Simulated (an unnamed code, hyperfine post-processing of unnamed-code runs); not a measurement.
# Li4Fe3CoO8: isotropic lines and sites in a paramagnetic 7Li spectrum

Calculated values: DFT, PBEsol+U, plane-wave PAW, default files (PAW set soft_2), collinear spin, scalar-relativistic (unnamed code), contact and point-dipole shifts scaled to 330 K with Θ = 0 K (a pure Curie law); spin-only moments, above the ordering temperature.

```
Co Fe O Li
1.0
     2.94305    1.69917    4.87773
    -2.94305    1.69917    4.87773
     0.00000   -3.39834    4.87773
Co Fe O Li
1 3 8 4
Direct
  0.00000 0.00000 0.00000
  0.00000 0.50000 0.50000
  0.50000 0.00000 0.50000
  0.50000 0.50000 0.00000
  0.75417 0.23448 0.23448
  0.23448 0.75417 0.23448
  0.23448 0.23448 0.75417
  0.24583 0.76552 0.76552
  0.74339 0.74339 0.74339
  0.76552 0.24583 0.76552
  0.76552 0.76552 0.24583
  0.25661 0.25661 0.25661
  0.50000 0.00000 0.00000
  0.00000 0.50000 0.00000
  0.00000 0.00000 0.50000
  0.50000 0.50000 0.50000
```

7Li MAS at 2.35 T (38.9 MHz), 62.5 kHz, 330 K; contact and dipolar shift alone, no orbital or quadrupolar part; lines under 1.5 % of the strongest are left out. Lines of the NMR spectrum (strongest = 100):

| position (ppm) | intensity |
| --- | --- |
| -3297.1 | 3.6 |
| -2470.5 | 1.7 |
| -1689.9 | 25 |
| -863.3 | 9.2 |
| -82.7 | 26 |
| 743.9 | 56 |
| 1524.4 | 10 |
| 2351.0 | 100 |
| 3131.6 | 8.3 |
| 3958.2 | 38 |
| 4738.7 | 1.7 |
| 5565.3 | 16 |
| 7172.5 | 2.8 |

**Question.** Which lines are isotropic ones rather than spinning sidebands, and which Li atoms give them?

Sidebands are spaced by 1607 ppm (the spinning rate over the resonance of 38.9 MHz). An isotropic line need not be the tallest: it is the area-weighted centre of its own family of sidebands, and the one that stays put when the rate is changed. Isotropic shifts: 2351 ppm for atom 13 and the 2 atoms equivalent to it (10 Fe through links of 90° (8) and 172 to 176° (6)), reduced anisotropy 3561 ppm; -83 ppm for atom 16 (6 Fe through links of 88° (12)), reduced anisotropy 4375 ppm. The families' total areas stand as 3:1, which settles the match.

Wall times in the study that this comes from, which may hold more runs than are used here (unnamed code, Li4Fe3CoO8, 16 atoms, cutoff 420 eV), all on 4 threads of AMD EPYC 9R14 (Zen 4), shared host:

| run | level | k-mesh | runs | wall time |
| --- | --- | --- | --- | --- |
| relaxation of atoms and fields at the nuclei | PBEsol+U, spin-polarised | 4×4×4 | 1 | 19 s |
| SCF and fields at the nuclei | PBEsol+U, spin-polarised | 4×4×4 | 3 | 9.1 to 14 s each |
| SCF and fields at the nuclei | LDA+U, spin-polarised | 4×4×4 | 1 | 6.9 s |
| SCF and fields at the nuclei (altered settings) | PBEsol+U, spin-polarised | 4×4×4 | 1 | 9.3 s |
| SCF and fields at the nuclei (altered settings) | PBEsol+U, spin-polarised | 3×3×3 | 1 | 6 s |

[Logs are printed without paths, hosts, clocks, repeated set-up lines and the standing remarks that a program may print on its own settings, such as how far it seeks lower states.]

[Hosts, paths, dates, database ids (printed as entryN), source tags and the programs' standing remarks are cut or masked in the printed files.]
